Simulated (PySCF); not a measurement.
Gas-phase reaction: 5 HCN + C₃H₇ (n-propyl) + C₂H₃ (vinyl) → 5 CH₃CN

Computed with PySCF (xtb for GFN2) and rigid-rotor harmonic-oscillator thermochemistry at 1 bar. The comparison is the NASA 1993 polynomial table, which mixes measured and estimated data. † marks an energy on the PBE0/def2-TZVP geometry and frequencies; other levels use their own. Open shells (unrestricted): C₃H₇ (n-propyl) (multiplicity 2), C₂H₃ (vinyl) (multiplicity 2); the rest are closed-shell singlets. GFN2 has no spin-polarisation term. B3LYP is the form with VWN-RPA correlation. For this reaction the table lies outside the span of B3LYP, M06-2X, PBE0, r2SCAN, ωB97M-V, ωB97X-V in their largest bases here; which side is off was not settled. The table's entry may be an old estimate for C₃H₇ (n-propyl), C₂H₃ (vinyl), CH₃CN (not checked at source). Warning, point group unlike the PBE0 one: C₃H₇ (n-propyl) (GFN2-xTB).

```tsv
level	ΔH°(298 K), kJ
table	-753.1
B3LYP/def2-TZVP†	-674.0
BLYP/def2-TZVP†	-648.3
GFN2-xTB	-908.9
PBE/def2-SVP	…
PBE/def2-TZVP†	…
PBE0/def2-TZVP	…
r2SCAN/def2-TZVP†	-688.8
ωB97M-V/def2-TZVP†	…
```

Problem. Some entries are withheld; supply them.

Solution. 
- PBE/def2-SVP, ΔH°(298 K), kJ: -738.0
- PBE/def2-TZVP†, ΔH°(298 K), kJ: -711.5
- PBE0/def2-TZVP, ΔH°(298 K), kJ: -721.6
- ωB97M-V/def2-TZVP†, ΔH°(298 K), kJ: -698.4
